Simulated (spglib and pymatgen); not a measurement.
**PrPS structure problem**

```
CELL_PARAMETERS angstrom
      5.63357     0.00000     0.00000
      0.00000     5.56012     0.00000
      0.00000     0.00000    17.29462
ATOMIC_POSITIONS crystal
  Pr 0.98287 0.25000 0.86263
  Pr 0.01713 0.75000 0.13737
  Pr 0.51713 0.75000 0.36263
  Pr 0.48287 0.25000 0.63737
  Pr 0.51705 0.25000 0.14832
  Pr 0.48295 0.75000 0.85168
  Pr 0.98295 0.75000 0.64832
  Pr 0.01705 0.25000 0.35168
  P  0.80804 0.45272 0.49720
  P  0.19196 0.54728 0.50280
  P  0.69196 0.54728 0.99720
  P  0.30804 0.45272 0.00280
  P  0.30804 0.04728 0.00280
  P  0.69196 0.95272 0.99720
  P  0.19196 0.95272 0.50280
  P  0.80804 0.04728 0.49720
  S  0.98448 0.25000 0.68931
  S  0.01552 0.75000 0.31069
  S  0.51552 0.75000 0.18931
  S  0.48448 0.25000 0.81069
  S  0.51271 0.25000 0.31768
  S  0.48729 0.75000 0.68232
  S  0.98729 0.75000 0.81768
  S  0.01271 0.25000 0.18232
```

Question: Write the same structure as an XYZ file.

Answer: 
```xyz
24
Lattice="5.6336 0.0000 0.0000 0.0000 5.5601 0.0000 0.0000 0.0000 17.2946" Properties=species:S:1:pos:R:3 pbc="T T T"
Pr     5.5371     1.3900    14.9189
Pr     0.0965     4.1701     2.3758
Pr     2.9133     4.1701     6.2715
Pr     2.7203     1.3900    11.0231
Pr     2.9128     1.3900     2.5651
Pr     2.7207     4.1701    14.7295
Pr     5.5375     4.1701    11.2124
Pr     0.0961     1.3900     6.0822
P      4.5521     2.5172     8.5989
P      1.0814     3.0429     8.6957
P      3.8982     3.0429    17.2462
P      1.7354     2.5172     0.0484
P      1.7354     0.2629     0.0484
P      3.8982     5.2972    17.2462
P      1.0814     5.2972     8.6957
P      4.5521     0.2629     8.5989
S      5.5461     1.3900    11.9214
S      0.0874     4.1701     5.3733
S      2.9042     4.1701     3.2740
S      2.7294     1.3900    14.0206
S      2.8884     1.3900     5.4942
S      2.7452     4.1701    11.8005
S      5.5620     4.1701    14.1415
S      0.0716     1.3900     3.1532
```

Coordinates from mp-1190998 of the Materials Project (computed, not measured). Analysis: spglib and pymatgen, 0.01 Å.
